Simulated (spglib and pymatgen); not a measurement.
```yaml
crystal:
  lattice:
    - [7.67468, 0.00000, 0.00000]
    - [0.00000, 5.51520, 0.00000]
    - [-1.37331, 0.00000, 7.53916]
  atoms:
    - { symbol: Nd, position: [0.84962, 0.72588, 0.10101] }
    - { symbol: Nd, position: [0.15038, 0.27412, 0.89899] }
    - { symbol: Nd, position: [0.15038, 0.22588, 0.39899] }
    - { symbol: Nd, position: [0.84962, 0.77412, 0.60101] }
    - { symbol: Sb, position: [0.66333, 0.23173, 0.30174] }
    - { symbol: Sb, position: [0.33667, 0.76827, 0.69826] }
    - { symbol: Sb, position: [0.33667, 0.73173, 0.19826] }
    - { symbol: Sb, position: [0.66333, 0.26827, 0.80174] }
    - { symbol: O, position: [0.87959, 0.02330, 0.32700] }
    - { symbol: O, position: [0.12041, 0.97670, 0.67300] }
    - { symbol: O, position: [0.12041, 0.52330, 0.17300] }
    - { symbol: O, position: [0.87959, 0.47670, 0.82700] }
    - { symbol: O, position: [0.66696, 0.35915, 0.05523] }
    - { symbol: O, position: [0.33304, 0.64085, 0.94477] }
    - { symbol: O, position: [0.33304, 0.85915, 0.44477] }
    - { symbol: O, position: [0.66696, 0.14085, 0.55523] }
    - { symbol: O, position: [0.82768, 0.00331, 0.87085] }
    - { symbol: O, position: [0.17232, 0.99669, 0.12915] }
    - { symbol: O, position: [0.17232, 0.50331, 0.62915] }
    - { symbol: O, position: [0.82768, 0.49669, 0.37085] }
    - { symbol: O, position: [0.43966, 0.08827, 0.79746] }
    - { symbol: O, position: [0.56034, 0.91173, 0.20254] }
    - { symbol: O, position: [0.56034, 0.58827, 0.70254] }
    - { symbol: O, position: [0.43966, 0.41173, 0.29746] }
```

Problem. Convert this structure to an XYZ file.

Solution. 
```xyz
24
Lattice="7.6747 0.0000 0.0000 0.0000 5.5152 0.0000 -1.3733 0.0000 7.5392" Properties=species:S:1:pos:R:3 pbc="T T T"
Nd     6.3818     4.0034     0.7615
Nd    -0.0805     1.5118     6.7776
Nd     0.6062     1.2458     3.0081
Nd     5.6952     4.2694     4.5311
Sb     4.6765     1.2780     2.2749
Sb     1.6249     4.2372     5.2643
Sb     2.3116     4.0356     1.4947
Sb     3.9898     1.4796     6.0444
O      6.3015     0.1285     2.4653
O     -0.0001     5.3867     5.0739
O      0.6865     2.8861     1.3043
O      5.6148     2.6291     6.2349
O      5.0429     1.9808     0.4164
O      1.2585     3.5344     7.1228
O      1.9452     4.7384     3.3532
O      4.3562     0.7768     4.1860
O      5.1562     0.0183     6.5655
O      1.1451     5.4969     0.9737
O      0.4585     2.7759     4.7433
O      5.8429     2.7393     2.7959
O      2.2791     0.4868     6.0122
O      4.0223     5.0284     1.5270
O      3.3356     3.2444     5.2966
O      2.9657     2.2708     2.2426
```

The structure is the DFT-relaxed one (GGA, GGA+U or r2SCAN) of Materials Project entry mp-13195. By spglib and pymatgen, symprec 0.01 Å.
